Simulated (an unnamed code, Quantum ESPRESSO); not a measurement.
An unnamed-code input for a self-consistent single point of ZnCo (P1, 2 atoms in the cell) (DFT, LDA (PW92), plane waves, PAW files made with PBE):

Input for the unnamed code:
```yaml
# ZnCo
crystal:
  lattice:
    - [2.607220, 0.000000, 0.000000]
    - [-1.303610, 2.257919, 0.000000]
    - [0.000000, 0.000000, 4.171680]
  atoms:
    - { symbol: Zn, position: [0.656067, 0.320560, -0.006408] }
    - { symbol: Co, position: [0.010600, 0.012773, 0.506408], spin: 3.0 }
kpoints:
  mp_grid:
    grid: [9, 9, 5]
hamiltonian:
  xc: lda
  pseudopotentials:
    paw: { folder: ./paw }
    kind: paw
magnetization:
  spin_polarized: true
scf:
  occupations:
    method: fermi_dirac
    width: 0.1
output:
  forces: true
  eigenvalues: true
  stress: true
```

**Question.** Give the Quantum ESPRESSO input for the same structure, mesh, smearing and functional.

**Answer.** One input that does it (others would too):

```fortran
&CONTROL
   calculation = 'scf'
   prefix = 'scf'
   outdir = './out'
   pseudo_dir = './'
   verbosity = 'high'
   tprnfor = .true.
   tstress = .true.
/
&SYSTEM
   ibrav = 0
   nat = 2
   ntyp = 2
   ecutwfc = 55
   ecutrho = 330
   occupations = 'smearing'
   smearing = 'fermi-dirac'
   degauss = 0.0073499
   nspin = 2
   starting_magnetization(2) = 0.333
/
&ELECTRONS
   conv_thr = 1e-10
   mixing_beta = 0.2
/
ATOMIC_SPECIES
Zn    65.3800  Zn.pz-dn-rrkjus_psl.1.0.0.UPF
Co    58.9332  Co.pz-n-rrkjus_psl.1.0.0.UPF
CELL_PARAMETERS {angstrom}
   2.6072200000     0.0000000000     0.0000000000
  -1.3036100000     2.2579190000     0.0000000000
   0.0000000000     0.0000000000     4.1716800000
ATOMIC_POSITIONS {crystal}
Zn    0.6560670000    0.3205600000   -0.0064080000
Co    0.0106000000    0.0127730000    0.5064080000
K_POINTS {automatic}
9 9 5  0 0 0
```

Basis settings and potentials, where a program has them, do not carry over. This input uses DFT, LDA (PZ), plane waves, PSlibrary ultrasoft (LDA) pseudopotentials. LDA parametrisations can differ slightly between programs.

The starting cell comes from a database of computed structures (which also holds hypothetical and non-ambient phases and stackings), without a prior relaxation at this level. Its atoms were displaced at random from the sites of space group no. 187.
